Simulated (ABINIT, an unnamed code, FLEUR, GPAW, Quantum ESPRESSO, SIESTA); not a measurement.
# Code comparison for BaZnAsF (P1, 8 atoms in the cell)

Self-consistent single point.

```
BaZnAsF
1.0
    4.29923     0.00000     0.00000
    0.00000     4.29923     0.00000
    0.00000     0.00000     9.62169
Ba Zn As F
2 2 2 2
Direct
  0.99352   0.54208   0.82651
  0.51536   0.98073   0.17598
  0.51502   0.51860   0.48897
  0.00976   0.99121   0.50975
  0.01022   0.48265   0.34159
  0.45159   0.99239   0.65508
  0.48202   0.51143   0.99922
  0.02251   0.98091   0.00290
```

Shared settings, as the unnamed code writes them: kpoints.mp_grid.grid = 2 2 1; scf.occupations.method = fermi_dirac; scf.occupations.width = 0.0007 Ry. Potentials and cutoffs stand in the table.

| code | model | pressure (GPa) | largest force (eV/Å) | gap on the mesh (eV) | cutoff |
|---|---|---|---|---|---|
| GPAW | LDA (Perdew-Wang 92), GPAW PAW datasets LDA (gpaw-data 1.0.1) | – | 1.024 | 0.221 | 900 eV |
| FLEUR | LDA (Perdew-Zunger), all-electron FLAPW (FLEUR), scalar-relativistic valence | – | 1.054 | 0.228 | Kmax 3.9 1/bohr |
| SIESTA | LDA PW92, numerical atomic orbitals TZP, PseudoDojo LDA standard norm-conserving potentials (rewritten from UPF to PSML) | -5.44 | 1.193 | 0.514 | grid 300 Ry |
| ABINIT | LDA (PW92), PAW (JTH v2.0 LDA PAW) | -4.85 | 1.011 | 0.224 | 816 eV |
| Quantum ESPRESSO | LDA (PZ), GBRV 1.5 ultrasoft (LDA) pseudopotentials | -4.82 | 1.056 | 0.219 | 50 Ry |
| unnamed code | LDA (PW92), PAW files made with PBE | -5.31 | 1.023 | 0.225 | 30.9 Ry |

Size of the force on each atom (eV/Å): Sizes of forces hide their directions.

```csv
code,Ba1,Ba2,Zn3,Zn4,As5,As6,F7,F8
GPAW,0.798,0.755,0.416,1.024,0.578,0.588,0.307,0.415
FLEUR,0.821,0.816,0.418,1.054,0.565,0.609,0.293,0.380
SIESTA,0.998,0.664,0.470,1.193,0.470,1.011,0.366,0.552
ABINIT,0.798,0.745,0.411,1.011,0.576,0.580,0.310,0.424
Quantum ESPRESSO,0.778,0.740,0.421,1.056,0.564,0.631,0.304,0.409
unnamed code,0.800,0.795,0.411,1.023,0.561,0.586,0.290,0.372
```

A dash marks a value that a program does not give, or that is left out as unsure.

Gaps are read on the mesh.

The spread over the programs that give each value: pressure within 0.62 GPa; largest force within 0.182 eV/Å; gap on the mesh within 0.295 eV.

SIESTA uses small atom-centred bases, whose incompleteness enters pressures, forces and empty levels differently from a plane-wave cutoff. FLEUR treats all electrons, but the usual bases taken here (sphere radii, linearisation, local orbitals, empty states) were not tested for convergence, so the values are no reference for the others. The unnamed code's pressure is given at a fixed set of plane waves, as the other plane-wave codes print theirs; with its correction for the finite basis it is -5.16 GPa. The pressure of GPAW is left out: its cutoff lies under the one at which its stress was checked. The same LDA comes in different parametrisations, which differ slightly. In the gap, SIESTA (by 0.291) lies more than 0.12 eV from the median of the plane-wave programs. In the force vectors, FLEUR (by 0.104), SIESTA (by 0.431) and the unnamed code (by 0.101) lie more than 0.08 eV/Å from the median of the plane-wave programs.

On the base mesh (3 3 2) the same programs gave: the unnamed code pressure -5.78 GPa, gap on the mesh 0.283 eV; Quantum ESPRESSO pressure -5.29 GPa, gap on the mesh 0.276 eV; ABINIT pressure -5.33 GPa, gap on the mesh 0.283 eV; GPAW gap on the mesh 0.281 eV; FLEUR gap on the mesh 0.286 eV; SIESTA pressure -6.22 GPa, gap on the mesh 0.584 eV.

The values differ from the base mesh's, so the mesh still matters here: the table compares the programs at equal settings.

The starting cell comes from a database of computed structures (which also holds hypothetical and non-ambient phases and stackings), without a prior relaxation at this level. Its atoms were displaced at random from the sites of space group no. 129.

Left out of this page: CP2K (on another mesh); Elk (not drawn, or without a comparable value).

Keys are those of the unnamed code.
